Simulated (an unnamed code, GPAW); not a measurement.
# Atomic orbitals against plane waves on 10 relaxed junctions

How near do orbital bases of three sizes come to a plane-wave transmission?

How it was computed: GPAW 26.7.0 in a basis of numerical atomic orbitals with PAW setups; lead and junction are solved self-consistently in repeated cells 9 Å or more across, their Hamiltonian and overlap matrices go into Green's functions with semi-infinite leads (ASE), and T is the Landauer transmission at zero bias, at the junction cell's Fermi level, for one spin or as the mean of both where a run is spin-polarised. The reference is the unnamed code (plane waves, PAW datasets, transmission by matching layers) on the same cell, meshes and smearing; PBE throughout. sz: one function a shell; szp: with polarisation; dzp: two functions a shell with polarisation. All levels use the geometry relaxed with plane waves.

The runs side by side:

| junction | T, plane waves | dzp | szp | sz |
| --- | --- | --- | --- | --- |
| Pt chain with an Au atom on top of one atom (rebuilt) | 2.18 | 2.16 | 2.16 | 2.13 |
| CN in line between two Ir chains (rebuilt) | 1.32 | 1.41 | 1.36 | 1.4 |
| Al chain with one Ag atom in line (rebuilt) | 0.958 | 0.959 | 0.892 | 0.93 |
| Ga chain with a Si atom bridging one bond (rebuilt) | 0.726 | 0.736 | 0.734 | 0.728 |
| H2 in line between two Cu chains (rebuilt) | 0.721 | 0.785 | 0.792 | 0.801 |
| Ga chain with one Si atom in line (rebuilt) (short lead) | 0.596 | 0.602 | 0.605 | 0.593 |
| Li chain with a Cl atom on top of one atom (rebuilt) | 0.044 | 0.0324 | 0.0288 | 0.0937 |
| benzene-1,4-dithiol between two Al chains (rebuilt) | 0.0148 | 0.0169 | 0.0176 | 0.0202 |
| propane-1,3-diamine between two Cu chains (rebuilt) (short lead) | 1.0e−03 | 0.00106 | 0.00117 | 0.00184 |
| Na chain with one Se atom in line (rebuilt) | 2.3e−04 | 1.6e−04 | 7.4e−05 | 7.6e−05 |

**Reading.** Within 10 % of the plane-wave T lie 7 of 10 junctions in dzp, 6 of 10 junctions in szp and 5 of 10 junctions in sz. The median miss is 6.6 % (dzp), 8.4 % (szp) and 8.6 % (sz). The dzp basis is farthest off for Na chain with one Se atom in line (rebuilt) (1.6e−04 against 2.3e−04). The median miss falls at each step of the basis. For the 4 junctions with T under 0.1 dzp misses by a median 20 %, for the others by 1 %.

What the numbers leave out: The two programs also differ in their PAW data, so part of each miss isn't the basis. T at one energy is a hard test where a resonance or band edge lies near. Spin-orbit coupling is left out, which matters for the heavier atoms here. Junctions whose dzp lead is shut at the Fermi level or whose end layer misses the lead by over 0.25 eV were left out, as were those with T under 1e-4 or a step of over 50 meV between the plane-wave lead's periods. Short lead: that step is over 25 meV, more than the program accepts, so the reference itself is in doubt. Rebuilt: atoms moved over 0.6 Å on relaxing, so the name is that of the start and the chain may have broken.

Measured cost of this study's runs, whether or not they are used above, on shared hosts:

| program | run | level | formula | atoms | k-mesh | cutoff | basis | transverse mesh | hardware | runs | wall time |
| --- | --- | --- | --- | --- | --- | --- | --- | --- | --- | --- | --- |
| unnamed code | SCF and transmission | PBE | various | 13 to 26 | 1×1×2 to 1×1×3 | 420 eV | – | – | 4 threads of Arm Neoverse V1 | 6 | 60 s to 2.9 min each |
| unnamed code | SCF and transmission | PBE | Al14Ag | 15 | 1×1×2 | 420 eV | – | – | 4 threads of Intel Xeon 6975P-C (Granite Rapids) | 1 | 41 s |
| unnamed code | SCF and transmission | PBE | Ga12Si | 13 | 1×1×3 | 420 eV | – | – | 4 threads of Arm Neoverse V2 | 1 | 60 s |
| unnamed code | SCF and transmission | PBE | Cu12H10C3N2 | 27 | 1×1×3 | 420 eV | – | – | 4 threads of AMD EPYC 7R13 (Zen 3) | 1 | 3.5 min |
| unnamed code | SCF and transmission | PBE | Na14Se | 15 | 1×1×2 | 420 eV | – | – | 4 threads of AMD EPYC 7R32 (Zen 2) | 1 | 2.2 min |
